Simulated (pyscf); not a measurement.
Thermochemistry of product channels of HO–Ti(OH)(Cl)–Cl + H• on the doublet surface, in kcal/mol, from ωB97M-D3(BJ)/def2-TZVP energies (ideal gas, 1 atm, RRHO with modes under 100 cm⁻¹ raised to 100, one conformer, R ln 2 for rigid chiral ones). PySCF, gas phase, ωB97X-D3(BJ)/def2-SVP geometries.

```
products                                    ΔE  ΔH(298 K)  ΔG(900 K)  ΔG(1200 K)
----------------------------------  ----------  ---------  ---------  ----------
OH• + HO–TiH(Cl)–Cl                      +45.8      +46.7      +39.7  (withheld)
O=Ti(OH)–Cl + Cl• + H₂                   +52.4      +52.4      +28.2       +20.9
H₂O + [O–TiH(Cl)–Cl]•                    +52.2      +54.4      +48.4       +47.6
[HO–Ti(OH)–Cl]• + HCl               (withheld)      -15.0      -23.6       -25.6
O [triplet] + [HO–Ti(Cl)–Cl]• + H₂       +94.9      +93.7      +64.5       +55.3
H₂O + [HO–Ti(Cl)–Cl]•                    -24.9      -20.1      -27.5       -28.7
OH• + O=Ti(Cl)–Cl + H₂              (withheld)      +62.5      +34.3       +25.9
```

Question: Fill in the missing entries.

Answer: 
- OH• + HO–TiH(Cl)–Cl, ΔG(1200 K): +38.1
- [HO–Ti(OH)–Cl]• + HCl, ΔE: -17.9
- OH• + O=Ti(Cl)–Cl + H₂, ΔE: +64.3

These are energies of the channels, which say nothing of barriers. [O–TiH(Cl)–Cl]• may be a fragile minimum: a first optimisation, from another start, lost the drawn bonds. Left out: orbital degeneracy and the spin-orbit lowering of Cl, OH, O. Open-shell species with a d-block atom are single-reference here; other states, and whether the spin sits on metal or ligand, were not checked.
